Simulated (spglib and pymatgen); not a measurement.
# YbSnIr: a form to analyse

```yaml
crystal:
  lattice:
    - [7.29851, 0.00000, 0.00000]
    - [-3.64925, 6.32070, 0.00000]
    - [0.00000, 0.00000, 4.18858]
  atoms:
    - { symbol: Yb, position: [0.00000, 0.40778, 0.50000] }
    - { symbol: Yb, position: [0.40778, 0.00000, 0.50000] }
    - { symbol: Yb, position: [0.59222, 0.59222, 0.50000] }
    - { symbol: Sn, position: [0.00000, 0.74162, 0.00000] }
    - { symbol: Sn, position: [0.74162, 0.00000, 0.00000] }
    - { symbol: Sn, position: [0.25838, 0.25838, 0.00000] }
    - { symbol: Ir, position: [0.33333, 0.66667, 0.00000] }
    - { symbol: Ir, position: [0.66667, 0.33333, 0.00000] }
    - { symbol: Ir, position: [0.00000, 0.00000, 0.50000] }
```

Question: Compute the reciprocal basis b1, b2, b3 (a_i·b_j = 2π δ_ij).

Answer: rows in 1/Å:
```
0.8609  0.4970  0.0000
0.0000  0.9941  0.0000
0.0000  0.0000  1.5001
```

Zone volume 1.284 Å⁻³.

Question: How many irreducible k-points remain of a Γ-centred 6×6×8 mesh, with time reversal?

Answer: 35 of 288.

Question: Give a standard band path and its points in this reciprocal basis.

Answer: One answer among several that fit: the path of Hinuma et al. (seekpath, lattice type hP2): Γ–M, M–K, K–Γ, Γ–A, A–L, L–H, H–A, L–M, H–K.

| point | k1 | k2 | k3 |
|---|---|---|---|
| Γ | 0.0000 | 0.0000 | 0.0000 |
| M | 0.5000 | 0.0000 | 0.0000 |
| K | 0.3333 | 0.3333 | 0.0000 |
| A | 0.0000 | 0.0000 | 0.5000 |
| L | 0.5000 | 0.0000 | 0.5000 |
| H | 0.3333 | 0.3333 | 0.5000 |

Structure: Materials Project mp-1079709, relaxed with DFT. By spglib and pymatgen, symprec 0.01 Å.
